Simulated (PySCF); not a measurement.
Method: PBE0-D3(BJ)/def2-TZVP in PySCF. Gas-phase values, no solvent. 

Reference species (SMILES): `[SiH3]/[SiH]=B\[H]` (neutral, multiplicity 1).

| Property | Value |
|---|---|
| LUMO | -2.77 eV |
| HOMO | -6.03 eV |

Changed species: `B1[SiH2][SiH2]1`.

Problem. Give the shifts of the LUMO and HOMO.

Solution. the LUMO rises by 1.10 eV, to -1.67 eV; the HOMO falls by 0.67 eV, to -6.70 eV.
